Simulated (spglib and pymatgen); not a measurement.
## LaCN2F: one structure

```
CELL_PARAMETERS angstrom
      1.94901    -4.38804     0.00000
      1.94901     4.38804     0.00000
      0.00000     0.00000     7.86635
ATOMIC_POSITIONS crystal
  La 0.22218 0.77782 0.25000
  La 0.77782 0.22218 0.75000
  C  0.50000 0.50000 0.50000
  C  0.50000 0.50000 0.00000
  N  0.63208 0.36792 0.05262
  N  0.36792 0.63208 0.94738
  N  0.36792 0.63208 0.55262
  N  0.63208 0.36792 0.44738
  F  0.08119 0.91881 0.75000
  F  0.91881 0.08119 0.25000
```

Q: Compute the reciprocal basis b1, b2, b3 (a_i·b_j = 2π δ_ij).

A: rows in 1/Å:
```
 1.6119  -0.7159   0.0000
 1.6119   0.7159   0.0000
 0.0000   0.0000   0.7987
```

Zone volume 1.844 Å⁻³.

Q: How many irreducible k-points remain of a Γ-centred 12×12×6 mesh, with time reversal?

A: 172 of 864.

Coordinates from mp-556405 of the Materials Project (computed, not measured). Worked out with spglib and pymatgen to 0.01 Å.
